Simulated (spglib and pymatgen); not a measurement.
Simulated powder pattern, Cu Kα, λ = 1.54184 Å (kinematic, ideal powder, no thermal factors, no anomalous dispersion; the 14 strongest lines at most, above 1 %, up to 2θ = 90°):

```tsv
2θ (°)	I/Imax (%)
28.40	44
29.03	71
32.03	34
33.17	100
33.62	98
33.67	89
36.14	31
37.21	51
37.84	61
44.58	33
45.12	54
57.30	31
57.43	41
65.54	23
```

Q: Which structure gives this pattern?
A. Y6NiI10, P-1 (No. 2), a = 7.6547 Å, b = 9.6038 Å, c = 9.6252 Å, α = 107.26°, β = 96.93°, γ = 104.79°
B. Y12InNi6, Im-3 (No. 204), a = b = c = 9.7321 Å, α = β = γ = 90.00°
C. Y5(NiTe)2, Cmcm (No. 63), a = 4.0186 Å, b = 15.1222 Å, c = 15.0352 Å, α = β = γ = 90.00°
D. Y3Te3N, P2₁/c (No. 14), a = 8.1279 Å, b = 11.9811 Å, c = 8.6592 Å, α = γ = 90.00°, β = 108.65°

A: C, Y5(NiTe)2, Cmcm (No. 63), a = 4.0186 Å, b = 15.1222 Å, c = 15.0352 Å, α = β = γ = 90.00°

Other candidates: Y6NiI10, DFT-relaxed, Materials Project mp-1188535; Y12InNi6, DFT-relaxed, Materials Project mp-1207989; Y3Te3N, DFT-relaxed, Materials Project mp-1193658.

Coordinates from mp-1207773 of the Materials Project (computed, not measured). By spglib and pymatgen, symprec 0.01 Å.
